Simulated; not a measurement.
Diatomics of Cl, each in the spin that came lowest. The runs lack spin–orbit coupling (and relativity up to Kr), hold singlets restricted and are fitted on seven bond lengths.

Comparison levels: CCSD(T)/CBS(aug-cc-pV(Q+d)Z, aug-cc-pV(5+d)Z) for HCl (2S+1 = 1); CCSD(T)/CBS(aug-cc-pV(T+d)Z, aug-cc-pV(Q+d)Z) for BeCl (2S+1 = 2), AlCl (2S+1 = 1), ClO (2S+1 = 2); CCSD(T)/def2-QZVPP for MgCl (2S+1 = 2). Frozen inner cores. CBS: X⁻³ on the correlation energy.

Computed with the unnamed code. Each number belongs to the level named with it.

**Question.** Order BeCl (2S+1 = 2), MgCl (2S+1 = 2), AlCl (2S+1 = 1), ClO (2S+1 = 2), HCl (2S+1 = 1) by the bond length r_e at the comparison level, lowest first.

**Answer.** HCl (2S+1 = 1) (1.276 Å), ClO (2S+1 = 2) (1.570 Å), BeCl (2S+1 = 2) (1.804 Å), AlCl (2S+1 = 1) (2.139 Å), MgCl (2S+1 = 2) (2.201 Å)
